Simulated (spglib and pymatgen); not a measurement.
DyCu4Ag in F-43m

Space group F-43m (No. 216); a = b = c = 7.075 Å, α = β = γ = 90.00°

```csv
atom,site,symmetry,x,y,z
Dy,4a,-43m,0.0000,0.0000,0.0000
Cu,16e,.3m,0.3760,0.3760,0.3760
Ag,4d,-43m,0.7500,0.7500,0.7500
```

In the conventional cell, repeated periodically, the Ag atom at (0.7500, 0.7500, 0.7500) of the first cell is replaced by Sc; no atom relaxes.

Which space group has the crystal after this change?

Cubic, point group -43m (order 24, from 24), Pearson symbol cP24. Geometry alone; nothing is said of energy. Sites in one of the equivalent settings:

Space group P-43m (No. 215); a = b = c = 7.075 Å, α = β = γ = 90.00°

| atom | site | symmetry | x | y | z |
|---|---|---|---|---|---|
| Dy | 4e | .3m | 0.7500 | 0.7500 | 0.7500 |
| Cu | 4e | .3m | 0.1260 | 0.1260 | 0.1260 |
| Cu | 12i | ..m | 0.1260 | 0.3740 | 0.3740 |
| Ag | 3d | -42.m | 0.0000 | 0.0000 | 0.5000 |
| Sc | 1b | -43m | 0.5000 | 0.5000 | 0.5000 |

The structure is the DFT-relaxed one (GGA, GGA+U or r2SCAN) of Materials Project entry mp-1072033. Worked out with spglib and pymatgen to 0.01 Å.
